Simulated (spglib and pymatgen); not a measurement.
## Cs2KScF6 in Fm-3m

Space group Fm-3m (No. 225); a = b = c = 9.330 Å, α = β = γ = 90.00°

```csv
atom,site,symmetry,x,y,z
K,4b,m-3m,0.5000,0.5000,0.5000
Cs,8c,-43m,0.2500,0.2500,0.2500
Sc,4a,m-3m,0.0000,0.0000,0.0000
F,24e,4m.m,0.0000,0.0000,0.2192
```

Problem. How many optical modes are there at Γ, of which symmetry, and which show in IR and Raman spectra?

Solution. Point group m-3m, 10 atoms in the primitive cell, 30 modes. Γ = A1g + Eg + T1g + 2T2g + 5T1u + T2u. Acoustic: T1u. IR active: 4T1u. Raman active: A1g + Eg + 2T2g. Silent: T1g + T2u. (Labels as in phonopy's character tables, standard setting.)

Structure: Materials Project mp-1113131, relaxed with DFT. By spglib and pymatgen, symprec 0.01 Å.
